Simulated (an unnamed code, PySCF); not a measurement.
Potential energy curve for Mg2, singlet.

Computed with: UHF/STO-3G = unrestricted Hartree-Fock/STO-3G run with PySCF; NEVPT2 = SC NEVPT2 on CASSCF(4,8)/def2-SVP, frozen core in the unnamed code; NEVPT4(SD) = FIC NEVPT4(SD) on CASSCF(4,8)/def2-SVP, frozen core (unnamed code).

Total energies in hartree (comparable only within one method and basis):

```json
[
 {"R / Å": "2.70", "UHF/STO-3G": "-394.02406", "NEVPT2": "-399.10894", "NEVPT4(SD)": "-399.11239"},
 {"R / Å": "2.88", "UHF/STO-3G": "-394.02548", "NEVPT2": "-399.11811", "NEVPT4(SD)": "-399.12133"},
 {"R / Å": "3.02", "UHF/STO-3G": "-394.02472", "NEVPT2": "-399.12275", "NEVPT4(SD)": "-399.12577"},
 {"R / Å": "3.31", "UHF/STO-3G": "-394.02135", "NEVPT2": "-399.12824", "NEVPT4(SD)": "-399.13081"},
 {"R / Å": "3.38", "UHF/STO-3G": "-394.02051", "NEVPT2": "-399.12903", "NEVPT4(SD)": "-399.13150"},
 {"R / Å": "3.52", "UHF/STO-3G": "-394.01898", "NEVPT2": "-399.13024", "NEVPT4(SD)": "-399.13251"},
 {"R / Å": "3.60", "UHF/STO-3G": "-394.01823", "NEVPT2": "-399.13075", "NEVPT4(SD)": "-399.13292"},
 {"R / Å": "3.71", "UHF/STO-3G": "-394.01736", "NEVPT2": "-399.13130", "NEVPT4(SD)": "-399.13333"},
 {"R / Å": "3.82", "UHF/STO-3G": "-394.01666", "NEVPT2": "-399.13170", "NEVPT4(SD)": "-399.13362"},
 {"R / Å": "3.98", "UHF/STO-3G": "-394.01591", "NEVPT2": "-399.13212", "NEVPT4(SD)": "-399.13388"},
 {"R / Å": "4.15", "UHF/STO-3G": "-394.01540", "NEVPT2": "-399.13240", "NEVPT4(SD)": "-399.13403"},
 {"R / Å": "4.45", "UHF/STO-3G": "-394.01494", "NEVPT2": "-399.13264", "NEVPT4(SD)": "-399.13409"},
 {"R / Å": "4.85", "UHF/STO-3G": "-394.01475", "NEVPT2": "-399.13271", "NEVPT4(SD)": "-399.13399"},
 {"R / Å": "5.34", "UHF/STO-3G": "-394.01471", "NEVPT2": "-399.13263", "NEVPT4(SD)": "-399.13378"},
 {"R / Å": "5.84", "UHF/STO-3G": "-394.01471", "NEVPT2": "-399.13249", "NEVPT4(SD)": "-399.13357"},
 {"R / Å": "6.47", "UHF/STO-3G": "-394.01471", "NEVPT2": "-399.13234", "NEVPT4(SD)": "-399.13337"},
 {"R / Å": "7.10", "UHF/STO-3G": "-394.01471", "NEVPT2": "-399.13225", "NEVPT4(SD)": "-399.13325"},
 {"R / Å": "7.94", "UHF/STO-3G": "-394.01471", "NEVPT2": "-399.13218", "NEVPT4(SD)": "-399.13318"},
 {"R / Å": "8.76", "UHF/STO-3G": "-394.01471", "NEVPT2": "-399.13216", "NEVPT4(SD)": "-399.13314"},
 {"R / Å": "9.75", "UHF/STO-3G": "-394.01471", "NEVPT2": "-399.13214", "NEVPT4(SD)": "-399.13313"},
 {"R / Å": "10.94", "UHF/STO-3G": "-394.01471", "NEVPT2": "-399.13214", "NEVPT4(SD)": "-399.13312"}
]
```

At the minimum NEVPT4(SD) lies far from FCI: another state is possible.
